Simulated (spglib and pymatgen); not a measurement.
## Zr$_{2}$AlFe$_{3}$: one structure

Space group R-3m, hexagonal axes (No. 166); a = b = 5.031 Å, c = 12.587 Å, α = β = 90.00°, γ = 120.00°

```json
[
 {"atom": "Zr", "site": "6c", "symmetry": "3m", "x": "0.0000", "y": "0.0000", "z": "0.1222"},
 {"atom": "Al", "site": "3b", "symmetry": "-3m", "x": "0.0000", "y": "0.0000", "z": "0.5000"},
 {"atom": "Fe", "site": "9e", "symmetry": ".2/m", "x": "0.0000", "y": "0.5000", "z": "0.0000"}
]
```

Task: Which lines does a powder of this crystal give with Cu Kα radiation (λ = 1.54184 Å)?

Result: Simulated powder pattern, Cu Kα, λ = 1.54184 Å (kinematic, ideal powder, no thermal factors, no anomalous dispersion; the 30 strongest lines at most, above 1 %, up to 2θ = 90°):

```
2θ (°)  d (Å)  I/Imax (%)                    hkl
------  -----  ----------  ---------------------
21.18   4.196         1.9                 (0003)
21.59   4.117          13             (1 0 -1 1)
24.86   3.582         3.1             (0 1 -1 2)
35.18   2.551          87             (1 0 -1 4)
35.70   2.515          42             (1 1 -2 0)
41.43   2.180          61             (0 1 -1 5)
41.88   2.157         100             (1 1 -2 3)
42.10   2.146          89             (0 2 -2 1)
43.12   2.098          12                 (0006)
43.99   2.058          43             (2 0 -2 2)
56.35   1.633         2.3             (2 1 -3 1)
57.18   1.611         2.2             (1 1 -2 6)
62.79   1.480         8.0             (0 1 -1 8)
63.80   1.459          29             (2 1 -3 4)
64.13   1.452         7.7             (3 0 -3 0)
66.90   1.399         7.8                 (0009)
67.55   1.387          17             (0 2 -2 7)
68.03   1.378          26             (1 2 -3 5)
68.36   1.372          22  (3 0 -3 3)+(0 3 -3 3)
74.38   1.275          29             (2 0 -2 8)
75.61   1.258          27             (2 2 -4 0)
78.21   1.222         1.7             (1 1 -2 9)
85.33   1.138         7.2             (1 2 -3 8)
86.23   1.128          13             (1 3 -4 4)
88.31   1.107         4.5            (0 1 -1 11)
```

Coordinates from mp-1215552 of the Materials Project (computed, not measured). Worked out with spglib and pymatgen to 0.01 Å.
